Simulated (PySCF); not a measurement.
SMILES COC(=O)CCc1cccs1 (C8H10O2S) (GFN2-xTB optimised geometry):

```
21

C     -4.056    -3.850    -2.702
O     -3.094    -2.811    -2.578
C     -2.646    -2.563    -1.340
O     -3.002    -3.175    -0.369
C     -1.654    -1.423    -1.349
C     -0.903    -1.324    -0.018
C      0.025    -0.160     0.000
C      1.384    -0.160     0.000
C      1.944     1.139     0.000
C      1.001     2.112    -0.005
S     -0.592     1.463    -0.005
H     -4.982    -3.572    -2.195
H     -4.229    -3.979    -3.767
H     -3.676    -4.772    -2.258
H     -0.964    -1.564    -2.182
H     -2.210    -0.501    -1.534
H     -1.638    -1.238     0.787
H     -0.333    -2.240     0.148
H      1.973    -1.060     0.005
H      3.002     1.333     0.003
H      1.133     3.175    -0.007
```

Level of theory: PBE/def2-SVP (PySCF 2.14.0).

Q: What are the frontier orbital energies and the dipole moment?

A: HOMO-2 -6.25 eV, HOMO-1 -6.07 eV, HOMO -5.49 eV, LUMO -1.09 eV, LUMO+1 -0.60 eV; dipole moment 1.67 D.

Meta-Löwdin charges at PBE/def2-SVP: C1 -0.11, O2 -0.31, C3 0.46, O4 -0.42, C5 -0.21, C6 -0.18, C7 -0.10, C8 -0.15, C9 -0.14, C10 -0.24, S11 0.23, H12 0.11, H13 0.12, H14 0.11, H15 0.12, H16 0.12, H17 0.12, H18 0.11, H19 0.11, H20 0.12, H21 0.13.
